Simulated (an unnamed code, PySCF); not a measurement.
Gas-phase reaction (SMILES): COB(N)N + F (HF) → NB(N)F + CO (CH4O) [methanol]; hydrogen fluoride cleaves one B-O bond, a model of a ligand-exchange step.

Geometries: B3LYP-D3(BJ)/def2-TZVP minima from the unnamed code, one conformer each, not searched for the lowest. Correlated levels leave the core frozen unless marked. Spin-orbit coupling is left out. Non-relativistic. CBS marks a two-point X^-3 extrapolation of the correlation energy; Hartree-Fock from the larger set. Thermal terms are rigid-rotor harmonic-oscillator values from B3LYP-D3(BJ) frequencies (unnamed code or PySCF) at 298.15 K and 1 atm. 1 Eh = 627.5095 kcal/mol.

```
species    E, CCSD(T)/CBS(cc-pVTZ,cc-pVQZ) (unnamed code) (Eh)  E, r2SCAN-D4/def2-TZVPD (unnamed code + dftd4) (Eh)  H - E (Eh)
---------  ---------------------------------------------  ---------------------------------------------  ----------
COB(N)N                                       -251.75138                                     -251.98846     0.10798
F (HF)                                        -100.39146                                     -100.44728     0.01259
NB(N)F                                        -236.54350                                     -236.74264     0.06612
CO (CH4O)                                     -115.60979                                     -115.70530     0.05533
```

Question: Work out ΔE and ΔH at 298.15 K at the first level, then ΔH at the second.

Answer: 
1. ΔE = [(-236.54350) + (-115.60979)] - [(-251.75138) + (-100.39146)] = -0.01045 Eh = -6.6 kcal/mol at CCSD(T)/CBS(cc-pVTZ,cc-pVQZ).
2. The terms H - E add up to 0.00088 Eh, so ΔH = (-0.01045 + (0.00088))×627.5095 = -6.0 kcal/mol.
3. At r2SCAN-D4/def2-TZVPD the same steps give ΔE = -7.7 and ΔH = -7.1 kcal/mol, a shift of -1.1 from the first level.
4. These values are not checked against measurement here, since the tables used lack a sound gas-phase enthalpy of formation for at least one species.
